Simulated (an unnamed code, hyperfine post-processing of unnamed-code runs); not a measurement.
# From spin density to shift: 13C in Li2MnPCO7

A spin-polarised calculation (DFT, PBEsol+U, plane-wave PAW, default files (PAW set soft_2), collinear spin, scalar-relativistic; the unnamed code) with all Mn moments parallel (S = 2 each) puts a spin density ρ↑ − ρ↓ of 0.06543 e/Å³, counted along the moments, at one C nucleus (1 Mn through links of 86° (1) and 99° (1)). Take g = 2, spin-only moments and Θ = 0 K (a pure Curie law); γ/2π of 13C is 10.7084 MHz/T.

**Task.** Find the contact field, the hyperfine constant and the contact shift at 330 K and 360 K, supposing that the crystal is a paramagnet with these local moments at both.

1. A spin density ρ_s carries a moment density μB ρ_s, and the contact field is B_c = (2μ₀/3) μB ρ_s. For 1 e/Å³ that is 7.769 T, so B_c = 0.5083 T.

2. With H = A S·I summed over the ions, A = γB_c/(2πS) = 10.7084 × 0.5083 / 2 = 2.72 MHz.

3. In a field B0 the paramagnet reaches only a fraction of saturation, M/M_sat = g μB (S + 1) B0 / [3 k_B (T − Θ)]. At 330 K this is 4.0710e-03 per tesla, or 4.76 % at 11.7 T.

4. The shift is that fraction of B_c over B0, so B0 drops out: δ = 0.5083 × 4.0710e-03 × 10⁶ = 2070 ppm at 330 K.

5. At 360 K it scales by (330 − Θ)/(360 − Θ) = 0.917, to 1900 ppm.

6. The sign says that the spin at the nucleus is parallel to the Mn moments, as where half-filled orbitals delocalise onto the site. Over this level and the 2 others of the session's ladder with the same moment and an open gap (any hybrids aside), the field runs from 0.484 to 0.544 T. Orbital and pseudocontact parts are not included.

Measured cost of this study's runs, whether or not they are used above (unnamed code, PBEsol+U, spin-polarised, Li2MnPCO7, 24 atoms, cutoff 420 eV), all on 4 threads of AMD EPYC 9R45 (Zen 5), shared host:

| run | k-mesh | runs | wall time |
| --- | --- | --- | --- |
| relaxation of atoms and fields at the nuclei | 4×4×3 | 1 | 76 s |
| SCF and fields at the nuclei | 5×4×3 | 4 | 21 to 29 s each |

[Hosts, paths, dates, database ids (printed as entryN), source tags and the programs' standing remarks are cut or masked in the printed files.]
